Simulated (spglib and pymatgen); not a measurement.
A powder of CeFeSb2 is tetragonal.

Simulated powder pattern, Cu Kα, λ = 1.54184 Å (kinematic, ideal powder, no thermal factors, no anomalous dispersion; the 18 strongest lines at most, above 1 %, up to 2θ = 90°):

```csv
2θ (°),I/Imax (%)
27.66,13
27.75,17
30.58,28
34.65,100
34.73,30
37.29,6.8
41.63,50
47.99,9.2
50.77,13
51.87,15
55.30,15
57.11,7.6
60.34,16
65.56,6.4
67.68,5.5
68.60,13
69.16,5.5
71.49,23
```

Task: Index the lines and give the lattice centring and cell parameters.

Result: Centring P, a = b = 4.3386 Å, c = 9.6456 Å, α = β = γ = 90.00°. Lines: 27.66° (102), 27.75° (003), 30.58° (111), 34.65° (112), 34.73° (103), 37.29° (004), 41.63° (200), 47.99° (114), 50.77° (203), 51.87° (105), 55.30° (213), 57.11° (204), 60.34° (220), 65.56° (116), 67.68° (223), 68.60° (215), 69.16° (311), 71.49° (312). The structure behind the pattern has space group P4/nmm, origin choice 1 (No. 129); the lines alone need not fix it.

Coordinates from mp-1079507 of the Materials Project (computed, not measured). Worked out with spglib and pymatgen to 0.01 Å.
